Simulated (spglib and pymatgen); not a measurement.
Total pair distribution g(r) of the ideal crystal, all pairs weighted alike, broadened by a Gaussian of σ = 0.08 Å:

```
r (Å) | g(r)
      2.0 |  0.00
      2.1 |  0.01
      2.2 | ## 0.43
      2.3 | ################# 3.21
      2.4 | ############################## 5.50
      2.5 | ############ 2.12
      2.6 | # 0.18
      2.7 |  0.00
      2.8 |  0.00
      2.9 |  0.00
      3.0 |  0.00
      3.1 |  0.02
      3.2 | ### 0.53
      3.3 | ################### 3.53
      3.4 | ############################# 5.38
      3.5 | ########## 1.84
      3.6 | # 0.14
      3.7 |  0.00
      3.8 |  0.00
      3.9 |  0.03
      4.0 | ### 0.59
      4.1 | ############ 2.21
      4.2 | ########## 1.87
      4.3 | ## 0.36
      4.4 |  0.02
      4.5 |  0.01
      4.6 | # 0.14
      4.7 | ##### 0.85
      4.8 | ####### 1.33
      4.9 | ### 0.49
      5.0 |  0.04
      5.1 |  0.06
      5.2 | ##### 0.95
      5.3 | ##################### 3.80
      5.4 | ################### 3.55
      5.5 | #### 0.75
      5.6 |  0.07
      5.7 | ### 0.64
      5.8 | ################ 2.92
      5.9 | ################# 3.18
      6.0 | #### 0.80
```

Which structure gives this pair distribution?
A. CaCd3O4, P4/mmm (No. 123), a = b = 3.3601 Å, c = 9.4353 Å, α = β = γ = 90.00°
B. CaH2O2, C2 (No. 5), a = 6.3170 Å, b = 3.5914 Å, c = 5.0112 Å, α = γ = 90.00°, β = 97.25°
C. Ca3CdO4, P4/mmm (No. 123), a = b = 3.3876 Å, c = 9.5335 Å, α = β = γ = 90.00°
D. CaTiO3, Imma (No. 74), a = 5.4287 Å, b = 7.6140 Å, c = 5.4449 Å, α = β = γ = 90.00°

C, Ca3CdO4, P4/mmm (No. 123), a = b = 3.3876 Å, c = 9.5335 Å, α = β = γ = 90.00°

Other candidates: CaTiO3, DFT-relaxed, Materials Project mp-556003; CaCd3O4, DFT-relaxed, Materials Project mp-1227236; CaH2O2, DFT-relaxed, Materials Project mp-626644.

Coordinates from mp-1227631 of the Materials Project (computed, not measured). (spglib and pymatgen; tolerance 0.01 Å.)
